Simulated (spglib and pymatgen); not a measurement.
Li$_{2}$MnO$_{2}$: a form to analyse

Space group P-3m1 (No. 164); a = b = 3.1735 Å, c = 5.2335 Å, α = β = 90.00°, γ = 120.00°

```tsv
atom	site	symmetry	x	y	z
Li	2d	3m.	0.6667	0.3333	0.3686
Mn	1a	-3m.	0.0000	0.0000	0.0000
O	2d	3m.	0.3333	0.6667	0.2472
```

Q: Treat the ions as point charges Li +1, Mn +2, O -2: what are the Madelung potentials and the lattice sum per formula unit?

A: Ewald energy -81.82 eV per Li2MnO2 (-7895 kJ/mol). Potentials: Li (2d) -14.32 V, Mn (1a) -20.88 V, O (2d) 23.31 V (zero of potential: the cell average). This is the point-charge term alone, without repulsion, polarisation or covalency.

Structure: Materials Project mp-19279, relaxed with DFT. Worked out with spglib and pymatgen to 0.01 Å.
